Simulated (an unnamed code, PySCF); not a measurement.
Reaction R1 + 2.5 R2 → P1 + P2 + 2 P3, each structure at its B3LYP-D3(BJ)/def2-TZVP stationary point, reached from a drawn start (curvature not checked).
R1, Cl2MoO2 (SMILES [O]=[Mo](=[O])([Cl])[Cl]) (charge 0, multiplicity 1):
```xyz
5

Mo     0.1109     0.0000     0.0000
O      1.1077     0.9533     0.9535
O      1.1077    -0.9533    -0.9535
Cl    -1.1632     1.3188    -1.3187
Cl    -1.1632    -1.3188     1.3187
```
P1, HMoO (SMILES [OH][Mo]) (charge 0, multiplicity 6):
```xyz
3

Mo    -0.3469     0.0000    -1.4316
O     -0.2563     0.0000     0.4966
H      0.6030     0.0000     0.9349
```
R2, H2 (SMILES [H][H]) (charge 0, multiplicity 1):
```tsv
atom	x (Å)	y (Å)	z (Å)
H	0.0000	0.0000	0.3720
H	0.0000	0.0000	-0.3720
```
P2: H2O (SMILES O), charge 0, multiplicity 1.
P3: HCl (SMILES Cl), charge 0, multiplicity 1.

P less R. No zero-point or thermal terms; singlets are restricted closed shells; open shells are unrestricted; no spin–orbit coupling. The spin states of the d-block species are the ones drawn and need not be the lowest.

The values were computed with the unnamed code with Gaussian orbitals; PySCF for the D3/D4 terms. Each number belongs to the level named beside it. Elements past Kr take the def2 small-core potentials, without spin–orbit coupling.

Question: One of these levels gives -11.46 kcal/mol for the reaction energy. Which?
A. PBE-D3(BJ)/def2-TZVPP
B. B3LYP-D4/def2-TZVPP
C. HF/def2-QZVPP
D. BHLYP/def2-TZVPP

Answer: C, HF/def2-QZVPP. The others give 144.42 (PBE-D3(BJ)/def2-TZVPP), 125.10 (B3LYP-D4/def2-TZVPP), 80.37 (BHLYP/def2-TZVPP)
